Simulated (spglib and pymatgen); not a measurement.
Simulated powder pattern, Cu Kα1, λ = 1.54056 Å (kinematic, ideal powder, no thermal factors, no anomalous dispersion; the 14 strongest lines at most, above 1 %, up to 2θ = 90°):

```json
[
 {"2θ (°)": "21.88", "I/Imax (%)": "11"},
 {"2θ (°)": "28.46", "I/Imax (%)": "26"},
 {"2θ (°)": "33.39", "I/Imax (%)": "73"},
 {"2θ (°)": "33.63", "I/Imax (%)": "100"},
 {"2θ (°)": "35.52", "I/Imax (%)": "11"},
 {"2θ (°)": "40.68", "I/Imax (%)": "79"},
 {"2θ (°)": "46.12", "I/Imax (%)": "26"},
 {"2θ (°)": "49.55", "I/Imax (%)": "19"},
 {"2θ (°)": "53.61", "I/Imax (%)": "37"},
 {"2θ (°)": "55.09", "I/Imax (%)": "13"},
 {"2θ (°)": "58.89", "I/Imax (%)": "26"},
 {"2θ (°)": "62.58", "I/Imax (%)": "17"},
 {"2θ (°)": "65.97", "I/Imax (%)": "16"},
 {"2θ (°)": "69.55", "I/Imax (%)": "24"}
]
```

Question: Pick the candidate that matches the pattern.
A) LaSi3Rh, I4mm (No. 107), a = b = 4.2697 Å, c = 9.8693 Å, α = β = γ = 90.00°
B) LaGe3Rh, I4mm (No. 107), a = b = 4.4322 Å, c = 10.1013 Å, α = β = γ = 90.00°
C) La(GeRh)2, I4/mmm (No. 139), a = b = 4.1943 Å, c = 10.6072 Å, α = β = γ = 90.00°
D) La(Ge2Rh3)2, P-6m2 (No. 187), a = b = 7.1778 Å, c = 3.8872 Å, α = β = 90.00°, γ = 120.00°

Answer: B, LaGe3Rh, I4mm (No. 107), a = b = 4.4322 Å, c = 10.1013 Å, α = β = γ = 90.00°

Other candidates: La(GeRh)2, DFT-relaxed, Materials Project mp-4562; La(Ge2Rh3)2, DFT-relaxed, Materials Project mp-1095552; LaSi3Rh, DFT-relaxed, Materials Project mp-1070124.

Structure: Materials Project mp-13123, relaxed with DFT. Analysis: spglib and pymatgen, 0.01 Å.
